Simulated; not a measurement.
# Lattice and modes of TiN(1−x)C(x) (rocksalt type start)

Aim: how do volume and zone-centre modes change with x in TiN(1−x)C(x) (rocksalt type start)?

Program: an electronic-structure code. Level of theory: DFT LDA, scalar-relativistic, plane waves, PAW; PAW set soft_1. Results are calculated unless marked as measured.

## Step 1: The structure

It takes space group Fm-3m (No. 225, cubic). The conventional cell has a = 4.330 Å, b = 4.330 Å, c = 4.330 Å, α = 90.00°, β = 90.00°, γ = 90.00°. C has 6 Ti at 2.17 Å nearest. Nearest to Ti lie 6 C at 2.17 Å. Farther neighbours are not listed.

Structure file:

```cif
data_structure
_symmetry_space_group_name_H-M 'Fm-3m'
_symmetry_Int_Tables_number 225
_cell_length_a 4.3300
_cell_length_b 4.3300
_cell_length_c 4.3300
_cell_angle_alpha 90.000
_cell_angle_beta 90.000
_cell_angle_gamma 90.000
_cell_volume 81.18
loop_
_atom_site_label
_atom_site_type_symbol
_atom_site_symmetry_multiplicity
_atom_site_Wyckoff_symbol
_atom_site_fract_x
_atom_site_fract_y
_atom_site_fract_z
_atom_site_occupancy
C1 C 4 b 0.00000 0.00000 0.50000 1
Ti1 Ti 4 a 0.00000 0.00000 0.00000 1
```

## Step 2: First relaxation: x = 1

The cell for x = 1 and its atoms are relaxed from a typed start.

Input file input.yaml:

```yaml
crystal:
  lattice:
    - [4.33, 0.0, 0.0]
    - [0.0, 4.33, 0.0]
    - [0.0, 0.0, 4.33]
  atoms:
    - { symbol: C, position: [0.5, 0.5, 0.5] }
    - { symbol: C, position: [0.0, 0.0, 0.5] }
    - { symbol: C, position: [0.0, 0.5, 0.0] }
    - { symbol: C, position: [0.5, 0.0, 0.0] }
    - { symbol: Ti, position: [0.0, 0.0, 0.0] }
    - { symbol: Ti, position: [0.5, 0.5, 0.0] }
    - { symbol: Ti, position: [0.5, 0.0, 0.5] }
    - { symbol: Ti, position: [0.0, 0.5, 0.5] }
kpoints:
  mp_grid: { grid: [10, 10, 10] }
hamiltonian:
  xc: lda
  pseudopotentials: { kind: paw, paw: { folder: soft_1 }, xc_functional: pbe }
scf:
  occupations: { method: methfessel_paxton, width: 0.2 }
output:
  forces: true
  stress: true
  eigenvalues: true
relax:
  adjacent_minimum: "off"
  f_tol: 0.004
  max_steps: 80
  cell: { stress_tol: 0.04 }
```

Started as:

```console
> dft run input.yaml --threads 4 --pin off --max-ram 16384MiB --backend cpu --events-out ev --progress --plain --runs-dir out
```

Numbers of over 12 decimals in the logs are rounded to 6 here.

What it wrote:

```text
Engine: dft, aarch64-unknown-linux-gnu
Pseudopotentials: kind: paw
Pseudopotential: C, paw, valence charge 4, recommended cutoff 420 eV (normal), soft_1/C.paw
Pseudopotential: Ti, paw, valence charge 12, recommended cutoff 420 eV (normal), soft_1/Ti.paw
Functional definition: SPW92
  exchange = slater_x
  correlation = pw_c
Crystal: 8 atoms, lattice volume = 81.183 Å³
[...]
cell:  # Å, volume = 77.3504 Å³
    - [4.260765, 0, 0]
    - [0, 4.260765, 0]
    - [0, 0, 4.260765]
  atoms:
    - { symbol: C, position: [0.5, 0.5, 0.5] }
    - { symbol: C, position: [0, 0, 0.5] }
    - { symbol: C, position: [0, 0.5, 0] }
    - { symbol: C, position: [0.5, 0, 0] }
    - { symbol: Ti, position: [0, 0, 0] }
    - { symbol: Ti, position: [0.5, 0.5, 0] }
    - { symbol: Ti, position: [0.5, 0, 0.5] }
    - { symbol: Ti, position: [0, 0.5, 0.5] }
[key lines of the parts left out:]
SCF converged after 4 iterations
Free energy (F): -10780.745061 eV
Fermi energy:    15.219138 eV
P = ⅓ Tr σ = -0.0002 GPa (-0.002 kbar)
```

Elapsed: 15 s, on 4 threads of Arm Neoverse V2, shared host; peak memory 0.49 GiB; 57 s of CPU time.

Relaxation path:

```tsv
step	energy less that of the first step (eV)	largest force component (eV/Å)	pressure (GPa)	volume (Å³)
1	0.0000	0.0000	-12.39	81.18
2	-0.1579	0.0000	-0.95	77.63
3	-0.1591	0.0000	0.07	77.35
4	-0.1591	0.0000	0.00	77.37
5*	-0.1543	0.0000	-0.08	77.37
6	-0.1544	0.0000	0.00	77.35
7*	-0.1543	0.0000	0.00	77.35
```

Relaxation steps marked * repeat the geometry before them on a plane-wave basis chosen anew for their cell, so energy and pressure can jump there.

Forces are held to the 192 operations that the run works with; a distortion that breaks them can't arise in this run.

```tsv
conventional cell, symmetrised	before	after	change
a (Å)	4.330	4.261	-1.6 %
b (Å)	4.330	4.261	-1.6 %
c (Å)	4.330	4.261	-1.6 %
volume (Å³/atom)	10.15	9.67	-4.7 %
```

Final coordinates:

```xyz
8
Lattice="4.2608 0.0000 0.0000 0.0000 4.2608 0.0000 0.0000 0.0000 4.2608" Properties=species:S:1:pos:R:3 pbc="T T T"
C     2.1304    2.1304    2.1304
C     0.0000    0.0000    2.1304
C     0.0000    2.1304    0.0000
C     2.1304    0.0000    0.0000
Ti    0.0000    0.0000    0.0000
Ti    2.1304    2.1304    0.0000
Ti    2.1304    0.0000    2.1304
Ti    0.0000    2.1304    2.1304
```

Numbers from this step:

```yaml
pressure: -2.43e-4 GPa
volume_per_atom: 9.669 Å³
gap_on_the_k_mesh: 0 eV
```

The relaxation ends at 9.67 Å³/atom.

## Step 3: A member of the series: x = 1

The relaxation for x = 1 is finished with tight tolerances.

Changes to input.yaml since step 2:

```diff
@@ -2,5 +2,5 @@
   lattice:
-    - [4.33, 0.0, 0.0]
-    - [0.0, 4.33, 0.0]
-    - [0.0, 0.0, 4.33]
+    - [4.2607653262, 0.0, 0.0]
+    - [0.0, 4.2607653262, 0.0]
+    - [0.0, 0.0, 4.2607653262]
   atoms:
@@ -27,4 +27,4 @@
   adjacent_minimum: "off"
-  f_tol: 0.004
-  max_steps: 80
-  cell: { stress_tol: 0.04 }
+  f_tol: 0.001
+  max_steps: 60
+  cell: { stress_tol: 0.01 }
```

What it wrote:

```text
[...]
Crystal: 8 atoms, lattice volume = 77.350 Å³
Basis set: ecut = 420 eV, 1503 PW (Γ)
Bands: 40, of which v1, the nominal top of the filled ones, is band 32 counted from 1 (31 counted from 0)
Symmetry: 192 space group operations
[...]
k-points: 56 of 1000
[...]
cell:  # Å, volume = 77.3504 Å³
    - [4.2607653262, 0.0, 0.0]
    - [0.0, 4.2607653262, 0.0]
    - [0.0, 0.0, 4.2607653262]
  atoms:
    - { symbol: C, position: [0.5, 0.5, 0.5] }
    - { symbol: C, position: [0.0, 0.0, 0.5] }
    - { symbol: C, position: [0.0, 0.5, 0.0] }
    - { symbol: C, position: [0.5, 0.0, 0.0] }
    - { symbol: Ti, position: [0.0, 0.0, 0.0] }
    - { symbol: Ti, position: [0.5, 0.5, 0.0] }
    - { symbol: Ti, position: [0.5, 0.0, 0.5] }
    - { symbol: Ti, position: [0.0, 0.5, 0.5] }
[key lines of the parts left out:]
SCF converged after 5 iterations
Free energy (F): -10780.745061 eV
Fermi energy:    15.219138 eV
P = ⅓ Tr σ = -0.0002 GPa (-0.002 kbar)
```

Elapsed: 5.1 s, on 4 threads; peak memory 0.47 GiB; 19 s of CPU time.

Little changed from the start: no atom moved by 0.005 Å and no cell edge by 0.1 %.

The forces vanish by symmetry.

## Step 4: Modes of this member: x = 1

The zone-centre modes follow for x = 1. This cell is a multiple of the primitive cell of the parent lattice, whose zone-edge modes fold onto its centre.

Changes to input.yaml since step 3:

```diff
@@ -22,9 +22,4 @@
 output:
-  forces: true
-  stress: true
   eigenvalues: true
-relax:
-  adjacent_minimum: "off"
-  f_tol: 0.001
-  max_steps: 60
-  cell: { stress_tol: 0.01 }
+phonons:
+  method: dfpt
```

What it wrote:

```text
[...]
Crystal: 8 atoms, lattice volume = 77.350 Å³
Basis set: ecut = 420 eV, 1503 PW (Γ), exchange–correlation on 60×60×60 points (8 copies of the dense FFT grid, shifted against one another)
Bands: 40, of which v1, the nominal top of the filled ones, is band 32 counted from 1 (31 counted from 0)
Symmetry: 192 space group operations
k-points: 126 of 1000 (irreducible under 8 space group operations, time reversal used)
[...]
SCF iter   1: F=—  HF=-10784.930624 eV  |F-HF|=—  |Δ(HF+E_count)|=         —  Δρ=1.44e-1  dr2=2.05e1  ethr=3.10e-3  ⟨swp⟩=3.6  Hψ=15444  notcnv=0
[...]
SCF iter  10: F=-10780.745063 eV  HF=-10780.745063 eV  |F-HF|=7.28e-12  |Δ(HF+E_count)|=  2.27e-10  S|Δr|=    0.00e0  Δρ=9.47e-8  dr2=8.10e-12  ethr=1.00e-12  ⟨swp⟩=9.2  Hψ=25590  notcnv=0
SCF 1 converged in 10 iterations: F = -10780.745063 eV  dr2 = 8.10e-12
[...]
DFPT response loops at Γ: preconditioner auto → Kerker (q_TF=auto, 2.643 Å⁻¹) (partly filled bands, converged f_vac=0.000); β = 1.00, the filter's whole step (`scf.mixing.beta` (0.50) is not read by the response loops under this deck's `scf.mixing.preconditioner`; to damp them name `kerker` or `kerker_dos`, under which they read `scf.mixing.beta`, and type it under 1.00, their step now; both keys bind the ground state too); Broyden in place of MSR1
SCF converged after 10 iterations
[...]
Free energy (F): -10780.745063 eV
[...]
Internal energy: -10780.744723 eV  (E = F + TS)
E sigma→0 (E₀):  -10780.744978 eV
Entropy (-TS):   -0.000340 eV (-0.043 meV/atom)
Fermi energy:    15.219139 eV
[...]
--- Band table (eV; the first three rows and the last of 126) ---
  k-point 0: bands = [... 28 lower, 15.2034, 15.2034, 15.2034, 15.2034, 15.8228, 15.8228, 15.8228, 16.9274, ... 4 higher]
  k-point 1: bands = [... 28 lower, 15.1524, 15.1524, 15.4780, 15.4780, 15.6196, 15.6196, 15.6569, 15.7444, ... 4 higher]
  k-point 2: bands = [... 28 lower, 14.4017, 15.0259, 15.0259, 15.2811, 15.2811, 15.5242, 16.0915, 16.0915, ... 4 higher]
  k-point 125: bands = [... 28 lower, 12.1052, 12.1052, 12.1052, 12.1052, 18.2486, 18.2486, 18.2486, 18.2486, ... 4 higher]
--- Phonons (Γ-DFPT): 2 representative perturbations + reference, on 126 of 1000 k-points (Σ response iterations 6) ---
  k mesh reduced under 8 symmetry operations, with k and −k counted as one. Each operation leaves every solved perturbation unchanged. A smaller set is not used because it would not reduce the number of displacements times k-points to solve
  ASR residual: 4.867e-5 → 0.000e0 eV/Å²; symmetrization residual: 1.440e-6 eV/Å²
  ASR residual per site (eV/Å²): 4.87e-5 4.87e-5 4.87e-5 4.87e-5 2.35e-5 2.35e-5 2.35e-5 2.35e-5
  Γ frequencies (cm⁻¹): 0.00 0.00 0.00 304.15 304.15 304.15 304.15 304.15 304.15 377.96 377.96 377.96 546.34 546.34 546.34 546.34 546.34 546.34 550.09 550.09 550.09 612.54 612.54 612.54
  non-analytic LO–TO correction: not included (Born effective charges unavailable; polar crystals: no LO–TO splitting at Γ)
```

Elapsed: 34 s, on 4 threads; peak memory 1.6 GiB; 2.1 min of CPU time.

In the SCF lines HF is the Harris–Foulkes energy and dr2 the Hartree energy of the density residual, in eV; the loop may stop once dr2 is under the threshold and the program's other checks hold. Hψ counts applications of the Hamiltonian.

This step gave:

```
sum-rule residual before enforcement                            : 4.87e-5 eV/Å²
highest mode at the zone centre of this cell (no LO-TO term)    : 612.5 cm⁻¹
lowest mode at the zone centre of this cell, translations apart : 304.1 cm⁻¹
```

Without the LO-TO term. Patterns of degenerate modes are one choice out of their space. Modes at Γ, with each element's share of the kinetic energy:

```tsv
mode	frequency (cm⁻¹)	C %	Ti %
1	0.0	20	80
2	0.0	20	80
3	0.0	20	80
4	304.1	2	98
5	304.1	2	98
6	304.1	2	98
7	304.1	2	98
8	304.1	2	98
9	304.1	2	98
10	378.0	0	100
11	378.0	0	100
12	378.0	0	100
13	546.3	98	2
14	546.3	98	2
15	546.3	98	2
16	546.3	98	2
17	546.3	98	2
18	546.3	98	2
19	550.1	80	20
20	550.1	80	20
21	550.1	80	20
22	612.5	100	0
23	612.5	100	0
24	612.5	100	0
```

Displacements in mode 5 (304.1 cm⁻¹), the largest set to 1:
```
C1  -0.07 -0.25  0.22
C2   0.07  0.05 -0.22
C3  -0.07  0.25 -0.11
C4   0.07 -0.05  0.11
Ti5  0.26  1.00 -0.86
Ti6 -0.27 -0.18  0.86
Ti7  0.27 -1.00  0.43
Ti8 -0.26  0.18 -0.43
```

Displacements in mode 24 (612.5 cm⁻¹), the largest set to 1:
```
C1  -0.09  1.00  0.23
C2   0.09 -1.00  0.23
C3   0.09  1.00 -0.23
C4  -0.09 -1.00 -0.23
Ti5  0.00 -0.02  0.00
Ti6  0.00  0.02  0.00
Ti7  0.00 -0.02  0.00
Ti8  0.00  0.02  0.00
```

With the three translations set apart, the lowest mode of the cell is real, 304 cm⁻¹, and the highest lies at 612.5 cm⁻¹.

## Step 5: First relaxation: x = 0.25

The cell for x = 0.25 and its atoms are relaxed from a typed start.

System of this step: Ti4CN3. The structure is cubic, space group Pm-3m (No. 221). The conventional cell has a = 4.262 Å, b = 4.262 Å, c = 4.262 Å, α = 90.00°, β = 90.00°, γ = 90.00°. Nearest to C lie 6 Ti at 2.13 Å. N has 6 Ti at 2.13 Å nearest. Nearest to Ti lie 6 N at 2.13 Å. Ti has 4 N at 2.13 Å and 2 C at 2.13 Å nearest. Farther neighbours and most contacts between anions are not listed.

input.yaml, the sections that differ from step 4:

```yaml
crystal:
  lattice:
    - [4.2625, 0.0, 0.0]
    - [0.0, 4.2625, 0.0]
    - [0.0, 0.0, 4.2625]
  atoms:
    - { symbol: C, position: [0.5, 0.5, 0.5] }
    - { symbol: "N", position: [0.0, 0.0, 0.5] }
    - { symbol: "N", position: [0.0, 0.5, 0.0] }
    - { symbol: "N", position: [0.5, 0.0, 0.0] }
    - { symbol: Ti, position: [0.0, 0.0, 0.0] }
    - { symbol: Ti, position: [0.5, 0.5, 0.0] }
    - { symbol: Ti, position: [0.5, 0.0, 0.5] }
    - { symbol: Ti, position: [0.0, 0.5, 0.5] }
output:
  forces: true
  stress: true
  eigenvalues: true
relax:
  adjacent_minimum: "off"
  f_tol: 0.004
  max_steps: 80
  cell: { stress_tol: 0.04 }
# kpoints, hamiltonian, scf: as in step 4
# phonons: removed
```

What it wrote:

```text
[...]
Crystal: 8 atoms, lattice volume = 77.445 Å³
Basis set: ecut = 420 eV, 1503 PW (Γ)
Bands: 42, of which v1, the nominal top of the filled ones, is band 34 counted from 1 (33 counted from 0)
Symmetry: 48 space group operations
[...]
k-points: 56 of 1000
[...]
cell:  # Å, volume = 73.6861 Å³
    - [4.192393, 0, 0]
    - [0, 4.192393, 0.0]
    - [0, 0.0, 4.192393]
  atoms:
    - { symbol: C, position: [0.5, 0.5, 0.5] }
    - { symbol: N, position: [0, 0, 0.5] }
    - { symbol: N, position: [0, 0.5, 0] }
    - { symbol: N, position: [0.5, 0, 0] }
    - { symbol: Ti, position: [0, 0, 0] }
    - { symbol: Ti, position: [0.5, 0.5, 0] }
    - { symbol: Ti, position: [0.5, 0, 0.5] }
    - { symbol: Ti, position: [0, 0.5, 0.5] }
[key lines of the parts left out:]
SCF converged after 4 iterations
Free energy (F): -11179.964556 eV
Fermi energy:    17.097783 eV
P = ⅓ Tr σ = -0.0009 GPa (-0.009 kbar)
```

The job ended after 17 s (4 threads; peak memory 0.49 GiB).

This run has no spin polarisation although its electron count is odd.

Relaxation path:

```tsv
step	energy less that of the first step (eV)	largest force component (eV/Å)	pressure (GPa)	volume (Å³)
1	0.0000	0.0000	-13.95	77.44
2	-0.1740	0.0000	-2.02	74.21
3	-0.1784	0.0000	0.16	73.69
4	-0.1783	0.0000	0.00	73.72
5*	-0.1708	0.0000	-0.16	73.72
6	-0.1709	0.0000	0.00	73.69
7*	-0.1708	0.0000	0.00	73.69
```

Relaxation steps marked * repeat the geometry before them on a plane-wave basis chosen anew for their cell, so energy and pressure can jump there.

Forces are held to the 48 operations that the run works with; a distortion that breaks them can't arise in this run.

```tsv
conventional cell, symmetrised	before	after	change
a (Å)	4.262	4.192	-1.6 %
b (Å)	4.262	4.192	-1.6 %
c (Å)	4.262	4.192	-1.6 %
volume (Å³/atom)	9.68	9.21	-4.9 %
```

Final coordinates:

```xyz
8
Lattice="4.1924 0.0000 0.0000 0.0000 4.1924 0.0000 0.0000 0.0000 4.1924" Properties=species:S:1:pos:R:3 pbc="T T T"
C     2.0962    2.0962    2.0962
N     0.0000    0.0000    2.0962
N     0.0000    2.0962    0.0000
N     2.0962    0.0000    0.0000
Ti    0.0000    0.0000    0.0000
Ti    2.0962    2.0962    0.0000
Ti    2.0962    0.0000    2.0962
Ti    0.0000    2.0962    2.0962
```

The relaxation ends at 9.21 Å³/atom.

## Step 6: Relaxation of a member: x = 0.25

The relaxation for x = 0.25 is finished with tight tolerances.

Changes to input.yaml since step 5:

```diff
@@ -2,5 +2,5 @@
   lattice:
-    - [4.2625, 0.0, 0.0]
-    - [0.0, 4.2625, 0.0]
-    - [0.0, 0.0, 4.2625]
+    - [4.1923925725, 0.0, 0.0]
+    - [0.0, 4.1923925725, 0.0]
+    - [0.0, 0.0, 4.1923925725]
   atoms:
@@ -27,4 +27,4 @@
   adjacent_minimum: "off"
-  f_tol: 0.004
-  max_steps: 80
-  cell: { stress_tol: 0.04 }
+  f_tol: 0.001
+  max_steps: 60
+  cell: { stress_tol: 0.01 }
```

What it wrote:

```text
[...]
Crystal: 8 atoms, lattice volume = 73.686 Å³
Basis set: ecut = 420 eV, 1419 PW (Γ)
Bands: 42, of which v1, the nominal top of the filled ones, is band 34 counted from 1 (33 counted from 0)
Symmetry: 48 space group operations
[...]
k-points: 56 of 1000
[...]
cell:  # Å, volume = 73.6861 Å³
    - [4.1923925725, 0.0, 0.0]
    - [0.0, 4.1923925725, 0.0]
    - [0.0, 0.0, 4.1923925725]
  atoms:
    - { symbol: C, position: [0.5, 0.5, 0.5] }
    - { symbol: N, position: [0.0, 0.0, 0.5] }
    - { symbol: N, position: [0.0, 0.5, 0.0] }
    - { symbol: N, position: [0.5, 0.0, 0.0] }
    - { symbol: Ti, position: [0.0, 0.0, 0.0] }
    - { symbol: Ti, position: [0.5, 0.5, 0.0] }
    - { symbol: Ti, position: [0.5, 0.0, 0.5] }
    - { symbol: Ti, position: [0.0, 0.5, 0.5] }
[key lines of the parts left out:]
SCF converged after 5 iterations
Free energy (F): -11179.964556 eV
Fermi energy:    17.097783 eV
P = ⅓ Tr σ = -0.0009 GPa (-0.009 kbar)
```

Run time: 5.6 s. Hardware: 4 threads; peak memory 0.48 GiB.

Little changed from the start: no atom moved by 0.005 Å and no cell edge by 0.1 %.

The forces vanish by symmetry.

## Step 7: Modes of this member: x = 0.25

The zone-centre modes follow for x = 0.25. This cell is a multiple of the primitive cell of the parent lattice, whose zone-edge modes fold onto its centre.

Changes to input.yaml since step 6:

```diff
@@ -22,9 +22,4 @@
 output:
-  forces: true
-  stress: true
   eigenvalues: true
-relax:
-  adjacent_minimum: "off"
-  f_tol: 0.001
-  max_steps: 60
-  cell: { stress_tol: 0.01 }
+phonons:
+  method: dfpt
```

What it wrote:

```text
zone centre: on kpoints.mp_grid the ground state, and the responses unless they are solved on pairs of k-points, stand on 216 of the mesh's 1000 k-points, reduced under 8 symmetry operations, with k and −k counted as one. Each operation leaves every solved displacement unchanged or reverses it
[...]
Crystal: 8 atoms, lattice volume = 73.686 Å³
[...]
k-point 1: bands = [... 30 lower, 14.9202, 14.9202, 15.9592, 16.2807, 16.2807, 16.5907, 17.2346, 17.2346, ... 4 higher]
  k-point 2: bands = [... 30 lower, 14.8776, 15.2763, 15.2763, 16.3201, 16.3201, 16.3595, 17.8574, 17.8574, ... 4 higher]
  k-point 215: bands = [... 30 lower, 12.6246, 12.6246, 19.0567, 19.0567, 19.0567, 19.1506, 19.1506, 19.2230, ... 4 higher]
[...]
ASR residual: 1.275e-5 → 0.000e0 eV/Å²; symmetrization residual: 2.582e-6 eV/Å²
[...]
[key lines of the parts left out:]
SCF converged after 11 iterations
Free energy (F): -11179.964558 eV
Fermi energy:    17.097783 eV
```

Wall time 2.1 min (4 threads); peak memory 2.5 GiB; 7.9 min of CPU time.

Without the LO-TO term. Patterns of degenerate modes are one choice out of their space. Modes at Γ, with each element's share of the kinetic energy:

```tsv
mode	frequency (cm⁻¹)	symmetry	C %	N %	Ti %
1	0.0	acoustic	5	17	78
2	0.0	acoustic	5	17	78
3	0.0	acoustic	5	17	78
4	284.7	T1u	3	4	93
5	284.7	T1u	3	4	93
6	284.7	T1u	3	4	93
7	293.1	T2u	0	6	94
8	293.1	T2u	0	6	94
9	293.1	T2u	0	6	94
10	347.2	T1u	1	0	99
11	347.2	T1u	1	0	99
12	347.2	T1u	1	0	99
13	534.9	T1u	1	89	11
14	534.9	T1u	1	89	11
15	534.9	T1u	1	89	11
16	548.3	T2u	0	94	6
17	548.3	T2u	0	94	6
18	548.3	T2u	0	94	6
19	560.0	T1u	2	85	13
20	560.0	T1u	2	85	13
21	560.0	T1u	2	85	13
22	633.7	T1u	89	5	6
23	633.7	T1u	89	5	6
24	633.7	T1u	89	5	6
```

Displacements in mode 6 (284.7 cm⁻¹), the largest set to 1:
```
C1   0.00 -0.40  0.34
N2   0.00 -0.06 -0.39
N3   0.00  0.46  0.05
N4   0.00 -0.06  0.05
Ti5  0.00  1.00 -0.85
Ti6  0.00 -0.17  0.56
Ti7  0.00 -0.67  0.14
Ti8  0.00 -0.17  0.14
```

Displacements in mode 10 (347.2 cm⁻¹), the largest set to 1:
```
C1   0.00  0.33 -0.17
N2   0.00 -0.01  0.03
N3   0.00 -0.07  0.00
N4   0.00 -0.01  0.00
Ti5  0.00  0.46 -0.24
Ti6  0.00 -0.76 -0.53
Ti7  0.00  1.00  0.40
Ti8  0.00 -0.76  0.40
```

With the three translations set apart, the lowest mode of the cell is real, 285 cm⁻¹, and the highest lies at 633.7 cm⁻¹.

For the highest mode at the zone centre of this cell (no LO-TO term), step 4 gave 613 cm⁻¹; this run, with Ti4CN3 and x 0.25, gives 634 cm⁻¹ (+3 %).

[end of part 1 of 2]

[Logs are printed without paths, hosts, clocks, repeated set-up lines and the standing remarks that a program may print on its own settings, such as how far it seeks lower states.]

[Hosts, paths, dates, database ids (printed as entryN), source tags and the programs' standing remarks are cut or masked in the printed files.]
